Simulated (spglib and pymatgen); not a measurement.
Space group R-3m, hexagonal axes (No. 166); a = 10.358 Å, b = 10.358 Å, c = 11.664 Å, α = 90.00°, β = 90.00°, γ = 120.00°

```csv
atom,site,symmetry,x,y,z
Rb,9e,.2/m,0.0000,0.5000,0.0000
B,18h,.m,0.0927,0.1853,0.0273
B,18h,.m,0.1143,0.0571,0.1153
H,18h,.m,0.1586,0.3171,0.0477
H,18h,.m,0.1954,0.0977,0.1972
Br,3b,-3m,0.0000,0.0000,0.5000
```

Task: Which reflections appear in the electron diffraction pattern down [101]?

Result: one of each Friedel pair, out to 0.63 1/Å (kinematic intensities, thin crystal, no double diffraction; above 0.5 % of the strongest):

| hkl | g (1/Å) | d (Å) | I (%) |
|---|---|---|---|
| 1 -1 -1 | 0.141 | 7.111 | 6.5 |
| 2 -2 -2 | 0.281 | 3.555 | 100 |
| 1 2 -1 | 0.307 | 3.256 | 22 |
| 030 | 0.334 | 2.990 | 4.9 |
| 2 1 -2 | 0.341 | 2.931 | 0.8 |
| 1 -4 -1 | 0.411 | 2.433 | 41 |
| 3 0 -3 | 0.422 | 2.370 | 18 |
| 3 -3 -3 | 0.422 | 2.370 | 37 |
| 4 -4 -4 | 0.563 | 1.778 | 20 |
| 2 4 -2 | 0.614 | 1.628 | 39 |
| 1 5 -1 | 0.627 | 1.596 | 6.6 |

Coordinates from mp-24796 of the Materials Project (computed, not measured). (spglib and pymatgen; tolerance 0.01 Å.)
